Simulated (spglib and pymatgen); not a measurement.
## Ti₂Te₃ in R-3

Space group R-3, hexagonal axes (No. 148); a = b = 6.8458 Å, c = 19.0022 Å, α = β = 90.00°, γ = 120.00°

```json
[
 {"atom": "Ti", "site": "3b", "symmetry": "-3.", "x": "0.0000", "y": "0.0000", "z": "0.5000"},
 {"atom": "Ti", "site": "6c", "symmetry": "3.", "x": "0.0000", "y": "0.0000", "z": "0.1601"},
 {"atom": "Ti", "site": "3a", "symmetry": "-3.", "x": "0.0000", "y": "0.0000", "z": "0.0000"},
 {"atom": "Te", "site": "18f", "symmetry": "1", "x": "0.3427", "y": "0.0031", "z": "0.0805"}
]
```

Q: List all atoms of the conventional cell.

A: 30 atoms, in fractional coordinates:

```csv
atom,x,y,z
Ti,0.0000,0.0000,0.5000
Ti,0.3333,0.6667,0.1667
Ti,0.6667,0.3333,0.8333
Ti,0.0000,0.0000,0.1601
Ti,0.0000,0.0000,0.8399
Ti,0.3333,0.6667,0.5066
Ti,0.3333,0.6667,0.8268
Ti,0.6667,0.3333,0.1732
Ti,0.6667,0.3333,0.4934
Ti,0.0000,0.0000,0.0000
Ti,0.3333,0.6667,0.6667
Ti,0.6667,0.3333,0.3333
Te,0.0031,0.6604,0.9195
Te,0.0063,0.6760,0.2528
Te,0.0094,0.3364,0.4138
Te,0.3240,0.3302,0.2528
Te,0.3271,0.9906,0.4138
Te,0.3302,0.0063,0.7472
Te,0.3364,0.3271,0.5862
Te,0.3396,0.3427,0.9195
Te,0.3427,0.0031,0.0805
Te,0.6573,0.9969,0.9195
Te,0.6604,0.6573,0.0805
Te,0.6636,0.6729,0.4138
Te,0.6698,0.9937,0.2528
Te,0.6729,0.0094,0.5862
Te,0.6760,0.6698,0.7472
Te,0.9906,0.6636,0.5862
Te,0.9937,0.3240,0.7472
Te,0.9969,0.3396,0.0805
```

Coordinates from mp-1217180 of the Materials Project (computed, not measured). (spglib and pymatgen; tolerance 0.01 Å.)
